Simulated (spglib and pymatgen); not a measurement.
```
CELL_PARAMETERS angstrom
      0.00000     5.18063     5.18063
      5.18063     0.00000     5.18063
      5.18063     5.18063     0.00000
ATOMIC_POSITIONS crystal
  Cs 0.00000 0.00000 0.00000
  Cs 0.25000 0.25000 0.25000
  W  0.12500 0.62500 0.62500
  W  0.62500 0.62500 0.12500
  W  0.62500 0.12500 0.62500
  W  0.62500 0.62500 0.62500
  O  0.56530 0.93470 0.56530
  O  0.31530 0.68470 0.68470
  O  0.93470 0.56530 0.93470
  O  0.68470 0.31530 0.31530
  O  0.56530 0.56530 0.93470
  O  0.68470 0.31530 0.68470
  O  0.93470 0.93470 0.56530
  O  0.31530 0.68470 0.31530
  O  0.93470 0.56530 0.56530
  O  0.68470 0.68470 0.31530
  O  0.56530 0.93470 0.93470
  O  0.31530 0.31530 0.68470
```

Question: Give it as an XYZ file.

Answer: 
```xyz
18
Lattice="0.0000 5.1806 5.1806 5.1806 0.0000 5.1806 5.1806 5.1806 0.0000" Properties=species:S:1:pos:R:3 pbc="T T T"
Cs     0.0000     0.0000     0.0000
Cs     2.5903     2.5903     2.5903
W      6.4758     3.8855     3.8855
W      3.8855     3.8855     6.4758
W      3.8855     6.4758     3.8855
W      6.4758     6.4758     6.4758
O      7.7709     5.8572     7.7709
O      7.0944     5.1806     5.1806
O      7.7709     9.6847     7.7709
O      3.2669     5.1806     5.1806
O      7.7709     7.7709     5.8572
O      5.1806     7.0944     5.1806
O      7.7709     7.7709     9.6847
O      5.1806     3.2669     5.1806
O      5.8572     7.7709     7.7709
O      5.1806     5.1806     7.0944
O      9.6847     7.7709     7.7709
O      5.1806     5.1806     3.2669
```

Coordinates from mp-21857 of the Materials Project (computed, not measured). Worked out with spglib and pymatgen to 0.01 Å.
